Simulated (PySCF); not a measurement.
Gas-phase reaction: H2S + 2 C4H6 (butadiene) ⇌ (CH3)2S + 2 C3H4 (allene)

Computed with PySCF and rigid-rotor harmonic-oscillator thermochemistry at 1 bar. † marks an energy on the PBE0/def2-TZVP geometry and frequencies; other levels use their own. CCSD(T) freezes the core. All species are closed-shell singlets. B3LYP is the form with VWN-RPA correlation. CCSD(T) isn't extrapolated to the basis-set limit; its ΔH°(298 K) is 165.1 kJ in def2-SVP and 142.2 kJ in def2-TZVPP. The harmonic model lacks anharmonicity and excited electronic states, which grow with temperature; levels with a mode under 35 cm⁻¹ are left out. Internal rotation in C4H6 (butadiene), (CH3)2S is treated as a harmonic vibration of one conformer, which makes the entropy rough.

```tsv
level	ΔE electronic, kJ	ΔH°(298 K), kJ	ΔS°(298 K), J/K	ΔG°(600 K), kJ
B3LYP/def2-TZVP†	120	122	9	116
CCSD(T)/def2-TZVPP†	140	142	9	136
M06-2X/def2-TZVP†	112	114	9	108
PBE/def2-SVP	129	129	11	122
PBE0/def2-TZVP	117	119	9	113
ωB97X-V/def2-TZVP†	118	119	9	113
```
ΔH° is lowest at M06-2X/def2-TZVP† and highest at CCSD(T)/def2-TZVPP†. No reference value is set beside these.
